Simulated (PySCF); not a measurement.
C₃H₈B₃O₃ (SMILES [CH2]B1OB(C)OB(C)O1), doublet, at a GFN2-xTB geometry. Base run: PySCF with B3LYP/STO-3G.

Input for PySCF:
```python
from pyscf import gto, scf, dft

mol = gto.Mole()
mol.atom = '''
    C    -0.26100714    2.93394612    0.24581872
    B    -0.12611304    1.42106687    0.11805873
    O    -1.23641794    0.63278972   -0.08469007
    B    -1.12369585   -0.72122454   -0.20164572
    C    -2.41322364   -1.61752584   -0.44065658
    O     0.11617926   -1.29313836   -0.11300950
    B     1.23765692   -0.53490907    0.09028206
    C     2.66462370   -1.22252707    0.20857732
    O     1.10871613    0.81748278    0.20330104
    H    -1.21108123    3.43410707    0.18319979
    H     0.58713662    3.57583834    0.40503417
    H    -2.88036857   -1.37089439   -1.39088603
    H    -2.17521075   -2.67612610   -0.44619867
    H    -3.15924620   -1.43755258    0.32885779
    H     3.44509617   -0.59920385   -0.21720253
    H     2.91814164   -1.37899353    1.25484862
    H     2.68611502   -2.19227379   -0.27837725
'''
mol.basis = 'sto-3g'
mol.spin = 1
mol.verbose = 3
mol.build()

mf = dft.UKS(mol)
mf.xc = 'b3lyp'
mf.kernel()
mf.analyze()
```

The base run was repeated with changes; each row names its change, and settings that it needs were set with it.

| change | ΔE vs base (mEh) | fitting functions | dipole (D) |
|---|---|---|---|
| base | 0.000 | - | 0.58 |
| auxbasis = even-tempered beta=3.0 | -12.314 | 321 | 0.58 |
| auxbasis = even-tempered beta=2.0 | -6.974 | 481 | 0.58 |
| auxbasis = def2-tzvp-ri | -2.080 | 804 | 0.58 |
| auxbasis = cc-pvtz-jkfit | -0.332 | 951 | 0.58 |
| auxbasis = autoaux | -6.839 | 650 | 0.58 |
| auxbasis = cc-pvqz-jkfit | -0.284 | 1362 | 0.58 |
| auxbasis = default (with mf = mf.density_fit()) | -2.496 | 825 | 0.58 |
| auxbasis = even-tempered beta=1.6 | -6.334 | 686 | 0.58 |
| auxbasis = def2-svp-ri | -28.558 | 544 | 0.58 |

A fitting set is made for a task (jfit for Coulomb, jkfit for Coulomb and exchange, ri for correlation) and for a family of orbital bases.

Open shells are given as the SCF converged; they aren't shown to be the lowest states, and a large step between rows can be another state.
